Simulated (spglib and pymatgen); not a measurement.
Simulated powder pattern, Cu Kα, λ = 1.54184 Å (kinematic, ideal powder, no thermal factors, no anomalous dispersion; the 14 strongest lines at most, above 1 %, up to 2θ = 90°):

```tsv
2θ (°)	I/Imax (%)
23.13	18
24.93	41
25.70	22
25.87	30
26.52	100
27.38	42
27.83	81
28.04	43
28.21	51
32.05	34
32.30	24
32.31	33
32.48	25
33.93	20
```

Which structure gives this pattern?
(A) Cs2Bi4Se7, P2₁/m (No. 11), a = 13.4135 Å, b = 4.2440 Å, c = 15.5595 Å, α = γ = 90.00°, β = 94.71°
(B) Cs2Mn3Se4, Ibam (No. 72), a = 6.2816 Å, b = 12.1472 Å, c = 14.6269 Å, α = β = γ = 90.00°
(C) Cs3GaSe3, P2₁/c (No. 14), a = 8.6218 Å, b = 13.8644 Å, c = 11.2825 Å, α = γ = 90.00°, β = 126.52°
(D) CsGaSe3, P2₁/c (No. 14), a = 7.8148 Å, b = 13.1516 Å, c = 6.7731 Å, α = γ = 90.00°, β = 106.10°

C, Cs3GaSe3, P2₁/c (No. 14), a = 8.6218 Å, b = 13.8644 Å, c = 11.2825 Å, α = γ = 90.00°, β = 126.52°

Other candidates: Cs2Mn3Se4, DFT-relaxed, Materials Project mp-3704; CsGaSe3, DFT-relaxed, Materials Project mp-510283; Cs2Bi4Se7, DFT-relaxed, Materials Project mp-1229208.

Structure: Materials Project mp-542448, relaxed with DFT. By spglib and pymatgen, symprec 0.01 Å.
